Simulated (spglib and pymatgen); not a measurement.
## YNiB4 in I4/mmm

Space group I4/mmm (No. 139); a = 7.544 Å, b = 7.544 Å, c = 8.533 Å, α = 90.00°, β = 90.00°, γ = 90.00°

| atom | site | symmetry | x | y | z |
|---|---|---|---|---|---|
| Y | 4e | 4mm | 0.0000 | 0.0000 | 0.2024 |
| Y | 4d | -4m2 | 0.0000 | 0.5000 | 0.2500 |
| Ni | 8j | m2m. | 0.0000 | 0.2287 | 0.5000 |
| B | 16l | m.. | 0.1118 | 0.2753 | 0.0000 |
| B | 16m | ..m | 0.2667 | 0.2667 | 0.1528 |

Task: Expand the sites to the full conventional cell.

Result: 48 atoms, in fractional coordinates:

| atom | x | y | z |
|---|---|---|---|
| Y | 0.0000 | 0.0000 | 0.2024 |
| Y | 0.0000 | 0.0000 | 0.7976 |
| Y | 0.5000 | 0.5000 | 0.2976 |
| Y | 0.5000 | 0.5000 | 0.7024 |
| Y | 0.0000 | 0.5000 | 0.2500 |
| Y | 0.0000 | 0.5000 | 0.7500 |
| Y | 0.5000 | 0.0000 | 0.2500 |
| Y | 0.5000 | 0.0000 | 0.7500 |
| Ni | 0.0000 | 0.2287 | 0.5000 |
| Ni | 0.0000 | 0.7713 | 0.5000 |
| Ni | 0.2287 | 0.0000 | 0.5000 |
| Ni | 0.2713 | 0.5000 | 0.0000 |
| Ni | 0.5000 | 0.2713 | 0.0000 |
| Ni | 0.5000 | 0.7287 | 0.0000 |
| Ni | 0.7287 | 0.5000 | 0.0000 |
| Ni | 0.7713 | 0.0000 | 0.5000 |
| B | 0.1118 | 0.2753 | 0.0000 |
| B | 0.1118 | 0.7247 | 0.0000 |
| B | 0.2247 | 0.3882 | 0.5000 |
| B | 0.2247 | 0.6118 | 0.5000 |
| B | 0.2753 | 0.1118 | 0.0000 |
| B | 0.2753 | 0.8882 | 0.0000 |
| B | 0.3882 | 0.2247 | 0.5000 |
| B | 0.3882 | 0.7753 | 0.5000 |
| B | 0.6118 | 0.2247 | 0.5000 |
| B | 0.6118 | 0.7753 | 0.5000 |
| B | 0.7247 | 0.1118 | 0.0000 |
| B | 0.7247 | 0.8882 | 0.0000 |
| B | 0.7753 | 0.3882 | 0.5000 |
| B | 0.7753 | 0.6118 | 0.5000 |
| B | 0.8882 | 0.2753 | 0.0000 |
| B | 0.8882 | 0.7247 | 0.0000 |
| B | 0.2333 | 0.2333 | 0.3472 |
| B | 0.2333 | 0.2333 | 0.6528 |
| B | 0.2333 | 0.7667 | 0.3472 |
| B | 0.2333 | 0.7667 | 0.6528 |
| B | 0.2667 | 0.2667 | 0.1528 |
| B | 0.2667 | 0.2667 | 0.8472 |
| B | 0.2667 | 0.7333 | 0.1528 |
| B | 0.2667 | 0.7333 | 0.8472 |
| B | 0.7333 | 0.2667 | 0.1528 |
| B | 0.7333 | 0.2667 | 0.8472 |
| B | 0.7333 | 0.7333 | 0.1528 |
| B | 0.7333 | 0.7333 | 0.8472 |
| B | 0.7667 | 0.2333 | 0.3472 |
| B | 0.7667 | 0.2333 | 0.6528 |
| B | 0.7667 | 0.7667 | 0.3472 |
| B | 0.7667 | 0.7667 | 0.6528 |

Coordinates from mp-1190178 of the Materials Project (computed, not measured). (spglib and pymatgen; tolerance 0.01 Å.)
